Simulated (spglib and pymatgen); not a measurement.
## Ba₃ZrRu₂O₉ in P6₃/mmc

```cif
data_Ba6O18Ru4Zr2
_chemical_formula_sum 'Ba6 Zr2 Ru4 O18'
_space_group_name_H-M_alt 'P63/mmc'
_space_group_IT_number 194
_space_group_name_Hall '-P 6c 2c'
_cell_length_a 5.88027
_cell_length_b 5.88027
_cell_length_c 14.48647
_cell_angle_alpha 90.000
_cell_angle_beta 90.000
_cell_angle_gamma 120.000
loop_
_atom_site_label
_atom_site_type_symbol
_atom_site_symmetry_multiplicity
_atom_site_Wyckoff_symbol
_atom_site_fract_x
_atom_site_fract_y
_atom_site_fract_z
_atom_site_occupancy
Ba1 Ba 4 f 0.66667 0.33333 0.09195 1
Ba2 Ba 2 b 0.00000 0.00000 0.25000 1
Zr1 Zr 2 a 0.00000 0.00000 0.00000 1
Ru1 Ru 4 f 0.33333 0.66667 0.16316 1
O1 O 12 k 0.17037 0.34074 0.08316 1
O2 O 6 h 0.02157 0.51079 0.25000 1
```

How many optical modes are there at Γ, of which symmetry, and which show in IR and Raman spectra?

Point group 6/mmm, 30 atoms in the primitive cell, 90 modes. Γ = 5A1g + 2A2g + 6B1g + B2g + 6E1g + 8E2g + A1u + 7A2u + 2B1u + 6B2u + 9E1u + 7E2u. Acoustic: A2u + E1u. IR active: 6A2u + 8E1u. Raman active: 5A1g + 6E1g + 8E2g. Silent: 2A2g + 6B1g + B2g + A1u + 2B1u + 6B2u + 7E2u. (Labels as in phonopy's character tables, standard setting.)

The structure is the DFT-relaxed one (GGA, GGA+U or r2SCAN) of Materials Project entry mp-561170. Analysis: spglib and pymatgen, 0.01 Å.
